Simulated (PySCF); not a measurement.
cyanogen (C$_{2}$N$_{2}$), singlet, at a GFN2-xTB geometry; CASSCF(10,9)/STO-3G (PySCF).

The PySCF input:
```python
from pyscf import gto, scf, mcscf
import numpy

mol = gto.M(
    atom='''
N    -0.000000   -0.000000   -1.835109
C    -0.000000   -0.000000   -0.689099
C     0.000000    0.000000    0.689099
N     0.000000    0.000000    1.835109
''',
    basis='sto-3g',
    charge=0,
    spin=0,
    verbose=4,
)

mf = scf.RHF(mol)
mf.kernel()
mc = mcscf.CASSCF(mf, 9, 10)
mc.fix_spin_(ss=0.0)
mc.kernel()
occ = numpy.linalg.eigvalsh(mc.fcisolver.make_rdm1(mc.ci, mc.ncas, mc.nelecas))[::-1]
ss = mc.fcisolver.spin_square(mc.ci, mc.ncas, mc.nelecas)[0]
print('natural occupations', occ.round(4), ' <S^2>', round(ss, 4))
```

What the program printed (banner, timings and long lists left out):

```
PySCF version 2.14.0

[INPUT] verbose = 4
[INPUT] num. atoms = 4
[INPUT] num. electrons = 26
[INPUT] charge = 0
[INPUT] spin (= nelec alpha-beta = 2S) = 0
[INPUT] symmetry False subgroup None
[INPUT] Mole.unit = angstrom
[INPUT] Symbol           X                Y                Z      unit          X                Y                Z       unit  Magmom
[...]
nuclear repulsion = 77.2849163188434
number of shells = 12
number of NR pGTOs = 60
number of NR cGTOs = 20
basis = sto-3g
ecp = {}

******** <class 'pyscf.scf.hf.RHF'> ********
method = RHF
initial guess = minao
damping factor = 0
level_shift factor = 0
DIIS = <class 'pyscf.scf.diis.CDIIS'>
diis_start_cycle = 1
diis_space = 8
diis_damp = 0
SCF conv_tol = 1e-09
SCF conv_tol_grad = None
SCF max_cycles = 50
direct_scf = True
direct_scf_tol = 1e-13
Set gradient conv threshold to 3.16228e-05
Initial guess from minao.
init E= -183.11852315482
[...]
cycle= 1 E= -182.045873271681  delta_E= 1.07  |g|= 0.771  |ddm|=  3.5
[...]
cycle= 2 E= -182.067076251337  delta_E= -0.0212  |g|= 0.78  |ddm|=  1.4
[...]
cycle= 3 E= -182.21558795672  delta_E= -0.149  |g|= 0.0496  |ddm|= 0.771
[...]
cycle= 4 E= -182.217091854552  delta_E= -0.0015  |g|= 0.0105  |ddm|= 0.165
[...]
cycle= 5 E= -182.217134942762  delta_E= -4.31e-05  |g|= 0.00222  |ddm|= 0.028
[...]
cycle= 6 E= -182.217136421454  delta_E= -1.48e-06  |g|= 0.000144  |ddm|= 0.00514
[...]
cycle= 7 E= -182.217136427402  delta_E= -5.95e-09  |g|= 5.05e-06  |ddm|= 0.000255
[...]
cycle= 8 E= -182.217136427412  delta_E= -9.72e-12  |g|= 5.22e-07  |ddm|= 1.24e-05
[...]
Extra cycle  E= -182.217136427412  delta_E= -5.68e-14  |g|= 1.91e-07  |ddm|= 1.07e-06
converged SCF energy = -182.217136427412

******** <class 'pyscf.mcscf.mc1step.CASSCF'> ********
CAS (5e+5e, 9o), ncore = 8, nvir = 3
max_cycle_macro = 50
max_cycle_micro = 4
conv_tol = 1e-07
conv_tol_grad = None
orbital rotation max_stepsize = 0.02
orbital rotation threshold for CI restart = 0.01
augmented hessian ah_max_cycle = 30
augmented hessian ah_conv_tol = 1e-12
augmented hessian ah_linear dependence = 1e-14
augmented hessian ah_level shift = 1e-08
augmented hessian ah_start_tol = 2.5
augmented hessian ah_start_cycle = 3
augmented hessian ah_grad_trust_region = 3
kf_trust_region = 3
kf_interval = 4
ci_response_space = 4
ci_grad_trust_region = 3
with_dep4 0
natorb = False
canonicalization = True
sorting_mo_energy = False
ao2mo_level = 2
internal_rotation = False
******** <class 'pyscf.fci.addons.SpinPenaltyFCISolver'> ********
max. cycles = 50
conv_tol = 1e-08
davidson only = True
linear dependence = 1e-12
level shift = 0.001
max iter space = 12
nroots = 1
pspace_size = 400
spin = None
CASCI E = -182.349086613520  S^2 = 0.0000000
Set conv_tol_grad to 0.000316228
macro iter   1 ( 21 JK    4 micro), CASSCF E = -182.350140142026  dE = -1.05352851e-03  S^2 = 0.0000000
               |grad[o]|=0.0322  |grad[c]|=0.00996  |ddm|=0.00911  |maxRot[o]|=0.0371
macro iter   2 ( 21 JK    4 micro), CASSCF E = -182.350687816146  dE = -5.47674121e-04  S^2 = 0.0000000
               |grad[o]|=0.0189  |grad[c]|=0.00937  |ddm|=0.00543  |maxRot[o]|=0.0351
macro iter   3 ( 21 JK    4 micro), CASSCF E = -182.351054888893  dE = -3.67072747e-04  S^2 = 0.0000000
               |grad[o]|=0.0117  |grad[c]|=0.009  |ddm|=0.00323  |maxRot[o]|=0.0332
macro iter   4 ( 21 JK    4 micro), CASSCF E = -182.351344536811  dE = -2.89647919e-04  S^2 = 0.0000000
               |grad[o]|=0.00796  |grad[c]|=0.00872  |ddm|=0.00192  |maxRot[o]|=0.0313
macro iter   5 ( 21 JK    4 micro), CASSCF E = -182.351593473058  dE = -2.48936247e-04  S^2 = 0.0000000
               |grad[o]|=0.0063  |grad[c]|=0.00849  |ddm|=0.00123  |maxRot[o]|=0.0294
macro iter   6 ( 21 JK    4 micro), CASSCF E = -182.356237807986  dE = -4.64433493e-03  S^2 = 0.0000000
               |grad[o]|=0.00568  |grad[c]|=0.032  |ddm|=0.0196  |maxRot[o]|=0.248
macro iter   7 ( 21 JK    4 micro), CASSCF E = -182.371329869930  dE = -1.50920619e-02  S^2 = 0.0000000
               |grad[o]|=0.0182  |grad[c]|=0.0409  |ddm|=0.023  |maxRot[o]|=0.314
macro iter   8 ( 21 JK    4 micro), CASSCF E = -182.387116252008  dE = -1.57863821e-02  S^2 = 0.0000000
               |grad[o]|=0.0311  |grad[c]|=0.0343  |ddm|=0.0456  |maxRot[o]|= 0.28
macro iter   9 ( 21 JK    4 micro), CASSCF E = -182.398731153596  dE = -1.16149016e-02  S^2 = 0.0000000
               |grad[o]|=0.0303  |grad[c]|=0.0395  |ddm|=0.0346  |maxRot[o]|=0.251
macro iter  10 ( 21 JK    4 micro), CASSCF E = -182.405394236183  dE = -6.66308259e-03  S^2 = 0.0000000
               |grad[o]|=0.0223  |grad[c]|=0.0367  |ddm|= 0.02  |maxRot[o]|=0.162
macro iter  11 ( 21 JK    4 micro), CASSCF E = -182.408106911641  dE = -2.71267546e-03  S^2 = 0.0000000
               |grad[o]|=0.015  |grad[c]|=0.0161  |ddm|=0.0122  |maxRot[o]|=0.122
macro iter  12 ( 21 JK    4 micro), CASSCF E = -182.409026982427  dE = -9.20070786e-04  S^2 = 0.0000000
               |grad[o]|=0.00979  |grad[c]|=0.0135  |ddm|=0.00666  |maxRot[o]|=0.0826
macro iter  13 ( 21 JK    4 micro), CASSCF E = -182.409311348224  dE = -2.84365797e-04  S^2 = 0.0000000
               |grad[o]|=0.00602  |grad[c]|=0.0157  |ddm|=0.00315  |maxRot[o]|=0.0458
macro iter  14 ( 21 JK    4 micro), CASSCF E = -182.409443829970  dE = -1.32481747e-04  S^2 = 0.0000000
               |grad[o]|=0.00461  |grad[c]|=0.0166  |ddm|=0.0024  |maxRot[o]|=0.0255
macro iter  15 ( 21 JK    4 micro), CASSCF E = -182.409467081077  dE = -2.32511066e-05  S^2 = 0.0000000
               |grad[o]|=0.00354  |grad[c]|=0.0161  |ddm|=0.0017  |maxRot[o]|=0.0145
macro iter  16 ( 21 JK    4 micro), CASSCF E = -182.409489068764  dE = -2.19876877e-05  S^2 = 0.0000000
               |grad[o]|=0.00292  |grad[c]|=0.0164  |ddm|=0.00144  |maxRot[o]|=0.00856
macro iter  17 ( 21 JK    4 micro), CASSCF E = -182.409501837115  dE = -1.27683509e-05  S^2 = 0.0000000
               |grad[o]|=0.00256  |grad[c]|=0.0165  |ddm|=0.0013  |maxRot[o]|=0.00869
[...]
macro iter  22 ( 21 JK    4 micro), CASSCF E = -182.409533309101  dE = -2.58614114e-06  S^2 = 0.0000000
               |grad[o]|=0.00205  |grad[c]|=0.0169  |ddm|=0.0012  |maxRot[o]|=0.00656
macro iter  23 ( 21 JK    4 micro), CASSCF E = -182.409533926612  dE = -6.17511802e-07  S^2 = 0.0000000
               |grad[o]|=0.00201  |grad[c]|=0.017  |ddm|=0.0012  |maxRot[o]|=0.00626
macro iter  24 ( 21 JK    4 micro), CASSCF E = -182.409534549398  dE = -6.22785137e-07  S^2 = 0.0000000
               |grad[o]|=0.00197  |grad[c]|=0.0171  |ddm|=0.00121  |maxRot[o]|=0.00537
macro iter  25 ( 21 JK    4 micro), CASSCF E = -182.409533918704  dE =  6.30693904e-07  S^2 = 0.0000000
               |grad[o]|=0.00193  |grad[c]|=0.0171  |ddm|=0.0012  |maxRot[o]|=0.00506
macro iter  26 ( 17 JK    4 micro), CASSCF E = -182.409869729393  dE = -3.35810690e-04  S^2 = 0.0000000
               |grad[o]|=0.0019  |grad[c]|=0.00706  |ddm|=0.00118  |maxRot[o]|=0.0689
macro iter  27 ( 12 JK    3 micro), CASSCF E = -182.410430533615  dE = -5.60804221e-04  S^2 = 0.0000000
               |grad[o]|=0.00272  |grad[c]|=0.00683  |ddm|=0.00164  |maxRot[o]|=0.082
macro iter  28 ( 21 JK    4 micro), CASSCF E = -182.410331208746  dE =  9.93248685e-05  S^2 = 0.0000000
               |grad[o]|=0.00348  |grad[c]|=0.00929  |ddm|=0.00103  |maxRot[o]|=0.0339
macro iter  29 ( 21 JK    4 micro), CASSCF E = -182.410652128471  dE = -3.20919725e-04  S^2 = 0.0000000
               |grad[o]|=0.00335  |grad[c]|=0.00356  |ddm|=0.00102  |maxRot[o]|=0.0355
macro iter  30 ( 12 JK    3 micro), CASSCF E = -182.411223012824  dE = -5.70884353e-04  S^2 = 0.0000000
               |grad[o]|=0.00353  |grad[c]|=0.0032  |ddm|=0.00136  |maxRot[o]|=0.0706
macro iter  31 ( 21 JK    4 micro), CASSCF E = -182.411243136029  dE = -2.01232055e-05  S^2 = 0.0000000
               |grad[o]|=0.00359  |grad[c]|=0.00614  |ddm|=0.00093  |maxRot[o]|=0.0176
macro iter  32 ( 21 JK    4 micro), CASSCF E = -182.411257079080  dE = -1.39430504e-05  S^2 = 0.0000000
               |grad[o]|=0.00355  |grad[c]|=0.00741  |ddm|=0.000998  |maxRot[o]|=0.019
macro iter  33 ( 21 JK    4 micro), CASSCF E = -182.411259467007  dE = -2.38792711e-06  S^2 = 0.0000000
               |grad[o]|=0.00353  |grad[c]|=0.00802  |ddm|=0.00108  |maxRot[o]|=0.00937
macro iter  34 ( 21 JK    4 micro), CASSCF E = -182.411268612709  dE = -9.14570185e-06  S^2 = 0.0000000
               |grad[o]|=0.00355  |grad[c]|=0.00837  |ddm|=0.00111  |maxRot[o]|=0.00381
macro iter  35 ( 21 JK    4 micro), CASSCF E = -182.411273409552  dE = -4.79684323e-06  S^2 = 0.0000000
               |grad[o]|=0.00355  |grad[c]|=0.00848  |ddm|=0.00112  |maxRot[o]|=0.0021
macro iter  36 ( 21 JK    4 micro), CASSCF E = -182.411276304670  dE = -2.89511843e-06  S^2 = 0.0000000
               |grad[o]|=0.00355  |grad[c]|=0.00853  |ddm|=0.00113  |maxRot[o]|=0.00156
macro iter  37 ( 21 JK    4 micro), CASSCF E = -182.411278541763  dE = -2.23709279e-06  S^2 = 0.0000000
               |grad[o]|=0.00355  |grad[c]|=0.00856  |ddm|=0.00113  |maxRot[o]|=0.000977
macro iter  38 ( 21 JK    4 micro), CASSCF E = -182.411280138953  dE = -1.59718982e-06  S^2 = 0.0000000
               |grad[o]|=0.00356  |grad[c]|=0.00857  |ddm|=0.00113  |maxRot[o]|=0.00072
macro iter  39 ( 21 JK    4 micro), CASSCF E = -182.411281143284  dE = -1.00433098e-06  S^2 = 0.0000000
               |grad[o]|=0.00356  |grad[c]|=0.00857  |ddm|=0.00113  |maxRot[o]|=0.000609
macro iter  40 ( 21 JK    4 micro), CASSCF E = -182.411281883271  dE = -7.39986973e-07  S^2 = 0.0000000
               |grad[o]|=0.00356  |grad[c]|=0.00856  |ddm|=0.00113  |maxRot[o]|=0.000447
macro iter  41 ( 21 JK    4 micro), CASSCF E = -182.411282437065  dE = -5.53794678e-07  S^2 = 0.0000000
               |grad[o]|=0.00356  |grad[c]|=0.00856  |ddm|=0.00113  |maxRot[o]|=0.000333
macro iter  42 ( 21 JK    4 micro), CASSCF E = -182.411282845091  dE = -4.08025159e-07  S^2 = 0.0000000
               |grad[o]|=0.00356  |grad[c]|=0.00856  |ddm|=0.00113  |maxRot[o]|=0.000252
macro iter  43 ( 21 JK    4 micro), CASSCF E = -182.411283149868  dE = -3.04777103e-07  S^2 = 0.0000000
               |grad[o]|=0.00356  |grad[c]|=0.00855  |ddm|=0.00113  |maxRot[o]|=0.000193
macro iter  44 ( 11 JK    2 micro), CASSCF E = -182.411283365934  dE = -2.16066468e-07  S^2 = 0.0000000
               |grad[o]|=0.00356  |grad[c]|=0.0082  |ddm|=0.000273  |maxRot[o]|=0.000131
macro iter  45 ( 11 JK    2 micro), CASSCF E = -182.411283532187  dE = -1.66252448e-07  S^2 = 0.0000000
               |grad[o]|=0.00356  |grad[c]|=0.0082  |ddm|=0.000284  |maxRot[o]|=0.000112
macro iter  46 ( 11 JK    2 micro), CASSCF E = -182.411283665312  dE = -1.33125042e-07  S^2 = 0.0000000
               |grad[o]|=0.00356  |grad[c]|=0.0082  |ddm|=0.000281  |maxRot[o]|=8.96e-05
macro iter  47 ( 11 JK    2 micro), CASSCF E = -182.411283773247  dE = -1.07935023e-07  S^2 = 0.0000000
               |grad[o]|=0.00356  |grad[c]|=0.0082  |ddm|=0.000278  |maxRot[o]|=6.99e-05
macro iter  48 ( 11 JK    2 micro), CASSCF E = -182.411283862597  dE = -8.93504364e-08  S^2 = 0.0000000
               |grad[o]|=0.00356  |grad[c]|=0.00821  |ddm|=0.000295  |maxRot[o]|=5.5e-05
macro iter  49 ( 17 JK    4 micro), CASSCF E = -182.411775030180  dE = -4.91167583e-04  S^2 = 0.0000000
               |grad[o]|=0.00356  |grad[c]|=0.00298  |ddm|=0.00108  |maxRot[o]|=0.0689
macro iter  50 ( 11 JK    3 micro), CASSCF E = -182.412218584720  dE = -4.43554540e-04  S^2 = 0.0000000
               |grad[o]|=0.00322  |grad[c]|=0.000888  |ddm|=0.000926  |maxRot[o]|=0.0711
1-step CASSCF not converged,  50 macro (964 JK 187 micro) steps
CASSCF canonicalization
Density matrix diagonal elements [1.94044392 1.9903286  1.94149918 1.9095906  1.90954402 0.09906157
 0.09931201 0.05510994 0.05511017]
CASSCF energy = -182.412218584720
CASCI E = -182.412218584720  E(CI) = -20.8999000553100  S^2 = 0.0000000
natural occupations [1.9918 1.9405 1.9405 1.9095 1.9095 0.099  0.099  0.0551 0.0551]  <S^2> 0.0
```

Convergence was not reached.
